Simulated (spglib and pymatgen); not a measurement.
# Gd2TeO6 structure problem

The cell below is in an arbitrary setting: basis, origin, orientation and order of atoms are not standard.

```cif
data_Gd8O24Te4
_chemical_formula_sum 'Gd8 O24 Te4'
_space_group_name_H-M_alt 'P 1'
_space_group_IT_number 1
_cell_length_a 11.36974
_cell_length_b 10.61202
_cell_length_c 10.04225
_cell_angle_alpha 90.000
_cell_angle_beta 27.964
_cell_angle_gamma 76.374
loop_
_space_group_symop_operation_xyz
  'x, y, z'
loop_
_atom_site_label
_atom_site_type_symbol
_atom_site_fract_x
_atom_site_fract_y
_atom_site_fract_z
_atom_site_occupancy
Gd1 Gd 0.84680 0.45280 0.50601 1
Gd2 Gd 0.18230 0.63140 0.49581 1
Gd3 Gd 0.51080 0.24460 0.34201 1
Gd4 Gd 0.17530 0.06600 0.00281 1
Gd5 Gd 0.30260 0.95280 0.47281 1
Gd6 Gd 0.74770 0.56600 0.20241 1
Gd7 Gd 0.05500 0.74460 0.22041 1
Gd8 Gd 0.60990 0.13140 0.84021 1
O1 O 0.85610 0.00110 0.98531 1
O2 O 0.16090 0.19630 0.62591 1
O3 O 0.75180 0.20970 0.30241 1
O4 O 0.58760 0.93390 0.73371 1
O5 O 0.60310 0.48760 0.53261 1
O6 O 0.47670 0.98760 0.51581 1
O7 O 0.19670 0.50110 0.09011 1
O8 O 0.04330 0.46160 0.70171 1
O9 O 0.50150 0.69630 0.83991 1
O10 O 0.75450 0.20980 0.88121 1
O11 O 0.88380 0.70970 0.19021 1
O12 O 0.14790 0.29630 0.37201 1
O13 O 0.26910 0.73580 0.61411 1
O14 O 0.08850 0.96160 0.29471 1
O15 O 0.31430 0.23580 0.93071 1
O16 O 0.31450 0.79630 0.29381 1
O17 O 0.20970 0.40110 0.81021 1
O18 O 0.47380 0.98770 0.10021 1
O19 O 0.04310 0.90110 0.06521 1
O20 O 0.88090 0.70980 0.61161 1
O21 O 0.60580 0.48770 0.94841 1
O22 O 0.75800 0.26350 0.54891 1
O23 O 0.77000 0.76350 0.05131 1
O24 O 0.59960 0.43390 0.20731 1
Te1 Te 0.88440 0.85340 0.07631 1
Te2 Te 0.46380 0.35340 0.70371 1
Te3 Te 0.47320 0.84400 0.98751 1
Te4 Te 0.89380 0.34400 0.77371 1
```

Reduce this cell to its standard setting and name the space group.

Orthorhombic, point group 222, Pearson symbol oP36; the primitive cell holds 36 atoms. Sites, in one of the equivalent choices of origin:

Space group P2₁2₁2₁ (No. 19); a = 5.3314 Å, b = 9.1755 Å, c = 10.0422 Å, α = β = γ = 90.00°

```tsv
atom	site	symmetry	x	y	z
Gd	4a	1	0.0221	0.1041	0.5387
Gd	4a	1	0.0362	0.2173	0.1360
Te	4a	1	0.5397	0.0047	0.3534
O	4a	1	0.2560	0.4148	0.0072
O	4a	1	0.7274	0.3871	0.0691
O	4a	1	0.1868	0.6389	0.1784
O	4a	1	0.3160	0.3610	0.2599
O	4a	1	0.3333	0.0524	0.2058
O	4a	1	0.4203	0.1524	0.4727
```

Coordinates from mp-17583 of the Materials Project (computed, not measured). By spglib and pymatgen, symprec 0.01 Å.
